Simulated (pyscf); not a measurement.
Structures and frequencies: ωB97X-D3(BJ)/def2-SVP in PySCF.

SMILES: O([SiH2]Cl)[SiH2]O
```xyz
10

O     -1.3640    -1.8375     0.6729
Si     0.1329    -1.1919     0.9730
O      0.5740    -0.1844    -0.2898
Si     0.0986    -0.1079    -1.8604
Cl    -0.3068    -2.0495    -2.4995
H     -1.4327    -2.4231    -0.0909
H      1.1800    -2.2404     1.0890
H      0.0183    -0.3792     2.2026
H      1.1982     0.4201    -2.6965
H     -1.1523     0.6678    -2.0224
```
Charge 0, spin multiplicity 1.

### Question
How much does it cost (ΔH, 298 K, ωB97M-D3(BJ)/def2-TZVP) to split HO–SiH₂–O–SiH₂–Cl at its O–Si bond into HO–SiH₂• + •O–SiH₂–Cl?

### Answer
O–Si to HO–SiH₂• + •O–SiH₂–Cl: 5.90 eV. The 7 functionals that were run give +5.41 (PBE) to +5.99 eV (M06-2X). •O–SiH₂–Cl lies 1.13 eV over its isomer HO–SiH•–Cl, and others may lie lower still (electronic energy, ωB97M-D3(BJ)). Other isomers of HO–SiH₂• were not searched in full and may lie lower.
